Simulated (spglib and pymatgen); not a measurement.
Simulated powder pattern, Cu Kα, λ = 1.54184 Å (kinematic, ideal powder, no thermal factors, no anomalous dispersion; the 14 strongest lines at most, above 1 %, up to 2θ = 90°):

| 2θ (°) | I/Imax (%) |
|---|---|
| 8.48 | 27 |
| 23.54 | 23 |
| 25.62 | 73 |
| 27.87 | 98 |
| 32.39 | 100 |
| 33.96 | 18 |
| 35.74 | 39 |
| 40.79 | 28 |
| 44.70 | 68 |
| 47.11 | 86 |
| 52.23 | 41 |
| 53.50 | 29 |
| 65.07 | 21 |
| 84.14 | 31 |

Q: Pick the candidate that matches the pattern.
(A) ZnGeP2, I-42d (No. 122), a = b = 5.4425 Å, c = 10.7295 Å, α = β = γ = 90.00°
(B) Cs2P2Pd, Cmcm (No. 63), a = 6.9089 Å, b = 15.0139 Å, c = 6.2268 Å, α = β = γ = 90.00°
(C) CsZn4P3, P4/mmm (No. 123), a = b = 4.0544 Å, c = 10.4324 Å, α = β = γ = 90.00°
(D) Ca(ZnP)2, P-3m1 (No. 164), a = b = 4.0154 Å, c = 6.8129 Å, α = β = 90.00°, γ = 120.00°

A: C, CsZn4P3, P4/mmm (No. 123), a = b = 4.0544 Å, c = 10.4324 Å, α = β = γ = 90.00°

Other candidates: Ca(ZnP)2, DFT-relaxed, Materials Project mp-9569; Cs2P2Pd, DFT-relaxed, Materials Project mp-1205610; ZnGeP2, DFT-relaxed, Materials Project mp-4524.

Coordinates from mp-1101093 of the Materials Project (computed, not measured). Worked out with spglib and pymatgen to 0.01 Å.
